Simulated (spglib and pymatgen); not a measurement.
CeP5 structure problem

This cell was written in a non-standard basis with a shifted origin.

```
CELL_PARAMETERS angstrom
    -10.47755     3.14662    -1.88560
     -7.02696     2.41923    -6.12891
     -9.11908    -2.06009    -5.49834
ATOMIC_POSITIONS crystal
  Ce 0.19664 0.84363 0.91641
  Ce 0.92594 0.66701 0.86373
  P  0.51940 0.82565 0.27215
  P  0.63968 0.13137 0.18563
  P  0.60318 0.00603 0.50799
  P  0.48290 0.37927 0.59451
  P  0.16641 0.31836 0.18537
  P  0.60318 0.68499 0.50799
  P  0.95617 0.61920 0.59477
  P  0.16641 0.89144 0.18537
  P  0.51940 0.50461 0.27215
  P  0.95617 0.19228 0.59477
```

Find the space group, the conventional cell and the occupied Wyckoff positions.

Monoclinic, point group 2/m, Pearson symbol mP12; the primitive cell holds 12 atoms. Sites, in one of the equivalent choices of origin:

Space group P2₁/m (No. 11); a = 4.984 Å, b = 9.633 Å, c = 5.517 Å, α = γ = 90.00°, β = 103.97°

```
atom  site  symmetry       x       y       z
----  ----  --------  ------  ------  ------
Ce      2e         m  0.4737  0.7500  0.1353
P       2e         m  0.7956  0.2500  0.4216
P       4f         1  0.1179  0.0895  0.4581
P       4f         1  0.2047  0.0365  0.1051
```

The structure is the DFT-relaxed one (GGA, GGA+U or r2SCAN) of Materials Project entry mp-566. Worked out with spglib and pymatgen to 0.01 Å.
